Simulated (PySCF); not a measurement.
Gas-phase reaction: 2 InH + 2 C₂H₆ → 2 InH₃ + C₄H₈ (isobutene)

Method: PySCF energies (xtb for GFN2) plus ideal-gas RRHO corrections (1 bar). † marks an energy on the PBE0/def2-TZVP geometry and frequencies; other levels use their own. MP2 and CCSD(T) freeze the core. All species are closed-shell singlets. B3LYP is the form with VWN-RPA correlation. In: scalar-relativistic def2 core potential, no spin-orbit coupling. InH, InH₃: computed as isolated molecules; such fragments, hydroxides, amides, oligomers or adducts are transient or little studied in the gas. MP2 isn't extrapolated to the basis-set limit. CCSD(T) isn't extrapolated to the basis-set limit.

| level | ΔH°(298 K), kJ |
|---|---|
| B3LYP/def2-TZVP† | … |
| CCSD(T)/def2-SVP† | 150 |
| GFN2-xTB | … |
| MP2/def2-SVP† | 130 |
| PBE/def2-TZVP† | 158 |
| PBE0/def2-SVP† | … |
| r2SCAN/def2-TZVP† | 128 |
| LDA/def2-TZVP† | 94 |
| ωB97M-V/def2-TZVP† | … |

**Question.** Complete the blanks.

**Answer.** 
- B3LYP/def2-TZVP†, ΔH°(298 K), kJ: 181
- GFN2-xTB, ΔH°(298 K), kJ: 286
- PBE0/def2-SVP†, ΔH°(298 K), kJ: 158
- ωB97M-V/def2-TZVP†, ΔH°(298 K), kJ: 124
